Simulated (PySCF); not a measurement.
Gas-phase reaction: 6 BF2OH → 3 BF3.H2O + BF3 + B2O3

Method: PySCF energies (xtb for GFN2) plus ideal-gas RRHO corrections (1 bar). † marks an energy on the PBE0/def2-TZVP geometry and frequencies; other levels use their own. CCSD(T) freezes the core. All species are closed-shell singlets. Adducts (BF3.H2O) have no counterpoise correction, and HF, PBE, BLYP, B3LYP and PBE0 lack dispersion. BF2OH, BF3.H2O: computed as isolated molecules; such fragments, hydroxides, amides, oligomers or adducts are transient or little studied in the gas. CCSD(T) isn't extrapolated to the basis-set limit; its ΔH°(298 K) is 338.4 kJ in def2-SVP and 374.9 kJ in def2-TZVPP. The harmonic model lacks anharmonicity and excited electronic states, which grow with temperature; levels with a mode under 35 cm⁻¹ are left out. Internal rotation in BF2OH, BF3.H2O is treated as a harmonic vibration of one conformer, which makes the entropy rough. Soft modes under 120 cm⁻¹ make the harmonic entropy rough for B2O3. Warning, point group unlike the PBE0 one: B2O3 (GFN2-xTB).

```json
[
 {"level": "CCSD(T)/def2-SVP†", "ΔE electronic, kJ": "341", "ΔH°(298 K), kJ": "338", "ΔS°(298 K), J/K": "-133", "ΔG°(1400 K), kJ": "494"},
 {"level": "CCSD(T)/def2-TZVPP†", "ΔE electronic, kJ": "378", "ΔH°(298 K), kJ": "375", "ΔS°(298 K), J/K": "-133", "ΔG°(1400 K), kJ": "530"},
 {"level": "GFN2-xTB", "ΔE electronic, kJ": "181", "ΔH°(298 K), kJ": "182", "ΔS°(298 K), J/K": "-136", "ΔG°(1400 K), kJ": "341"},
 {"level": "M06-2X/def2-TZVP†", "ΔE electronic, kJ": "387", "ΔH°(298 K), kJ": "384", "ΔS°(298 K), J/K": "-133", "ΔG°(1400 K), kJ": "540"},
 {"level": "ωB97M-V/def2-TZVP†", "ΔE electronic, kJ": "378", "ΔH°(298 K), kJ": "375", "ΔS°(298 K), J/K": "-133", "ΔG°(1400 K), kJ": "531"}
]
```
ΔH° is lowest at GFN2-xTB and highest at M06-2X/def2-TZVP†. No reference value is set beside these.
